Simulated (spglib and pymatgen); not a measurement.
This cell was written in a non-standard basis with a shifted origin.

```
CELL_PARAMETERS angstrom
      5.01503    -3.06233     0.04852
     -0.18922    -0.40272    -5.85942
      4.57444     1.80235    -3.21820
ATOMIC_POSITIONS crystal
  Ba 0.18523 0.32673 0.52829
  Bi 0.43523 0.07673 0.02829
  Fe 0.93523 0.57673 0.02829
  O  0.69128 0.82068 0.02829
  O  0.17918 0.82068 0.54039
  O  0.17918 0.33278 0.02829
  O  0.69128 0.33278 0.51619
  O  0.69128 0.33278 0.02829
  O  0.17918 0.82068 0.02829
  Sr 0.68523 0.82673 0.52829
```

Determine the space group and list the independent atoms.

Cubic, point group -43m, Pearson symbol cF40; the primitive cell holds 10 atoms. Sites, in one of the equivalent choices of origin:

Space group F-43m (No. 216); a = 8.310 Å, b = 8.310 Å, c = 8.310 Å, α = 90.00°, β = 90.00°, γ = 90.00°

```
atom  site  symmetry       x       y       z
----  ----  --------  ------  ------  ------
Ba      4d      -43m  0.7500  0.7500  0.7500
Sr      4c      -43m  0.2500  0.2500  0.2500
Fe      4b      -43m  0.5000  0.5000  0.5000
Bi      4a      -43m  0.0000  0.0000  0.0000
O      24f      2.mm  0.0000  0.0000  0.2560
```

Coordinates from mp-1522159 of the Materials Project (computed, not measured). By spglib and pymatgen, symprec 0.01 Å.
